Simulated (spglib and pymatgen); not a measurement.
Total pair distribution g(r) of the ideal crystal, all pairs weighted alike, broadened by a Gaussian of σ = 0.08 Å:

| r (Å) | g(r) |
|---|---|
| 2.1 | 0.00 |
| 2.2 | 0.02 |
| 2.3 | 0.58 |
| 2.4 | 3.25 |
| 2.5 | 4.14 |
| 2.6 | 1.20 |
| 2.7 | 0.51 |
| 2.8 | 2.60 |
| 2.9 | 3.49 |
| 3.0 | 1.33 |
| 3.1 | 0.82 |
| 3.2 | 1.13 |
| 3.3 | 0.48 |
| 3.4 | 0.12 |
| 3.5 | 0.15 |
| 3.6 | 0.06 |
| 3.7 | 0.01 |
| 3.8 | 0.00 |
| 3.9 | 0.07 |
| 4.0 | 0.26 |
| 4.1 | 0.56 |
| 4.2 | 1.93 |
| 4.3 | 2.53 |
| 4.4 | 1.33 |
| 4.5 | 1.73 |
| 4.6 | 1.27 |
| 4.7 | 1.05 |
| 4.8 | 1.43 |
| 4.9 | 2.15 |
| 5.0 | 1.47 |
| 5.1 | 0.24 |
| 5.2 | 0.07 |
| 5.3 | 0.38 |
| 5.4 | 0.93 |
| 5.5 | 1.48 |
| 5.6 | 1.08 |
| 5.7 | 0.91 |
| 5.8 | 0.68 |
| 5.9 | 0.52 |
| 6.0 | 0.69 |

Problem. Which structure gives this pair distribution?
A. Mg4CuNi, P6₂22 (No. 180), a = b = 5.1654 Å, c = 13.3589 Å, α = β = 90.00°, γ = 120.00°
B. HoMg2Cu9, P6₃/mmc (No. 194), a = b = 4.9438 Å, c = 16.0527 Å, α = β = 90.00°, γ = 120.00°
C. Mg3(AlCu2)2, C2/m (No. 12), a = 8.7233 Å, b = 5.0675 Å, c = 12.1485 Å, α = γ = 90.00°, β = 90.69°

Solution. B, HoMg2Cu9, P6₃/mmc (No. 194), a = b = 4.9438 Å, c = 16.0527 Å, α = β = 90.00°, γ = 120.00°

Other candidates: Mg3(AlCu2)2, DFT-relaxed, Materials Project mp-1222208; Mg4CuNi, DFT-relaxed, Materials Project mp-1222193.

Coordinates from mp-13226 of the Materials Project (computed, not measured). (spglib and pymatgen; tolerance 0.01 Å.)
